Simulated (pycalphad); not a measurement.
# Mg-Al-Mn at 702 °C

CALPHAD calculation (pycalphad, COST 507 light-alloy database (1999)), 1 atm. The database dates from 1999; later assessments differ in places, in temperatures and in the compounds included. Amounts are mole fractions of atoms.

Task: Which three-phase equilibria does the isothermal section hold for x(Al) up to 0.12 and x(Mn) up to 0.12?

Result: 
| three-phase field | corner 1 (Al, Mn in at.%) | corner 2 (Al, Mn in at.%) | corner 3 (Al, Mn in at.%) |
|---|---|---|---|
| AL8MN5_D810 + CUB_A13 + LIQUID | 49.3, 50.7 | 41.6, 58.3 | 6.5, 0.28 |
Found on a grid of 20 by 20 compositions; narrower fields can be missed.

Database names, with the compositions (at.%) that they take in these runs: AL8MN5_D810: Al 49-52 Mn 48-51. CUB_A13 is β-Mn.
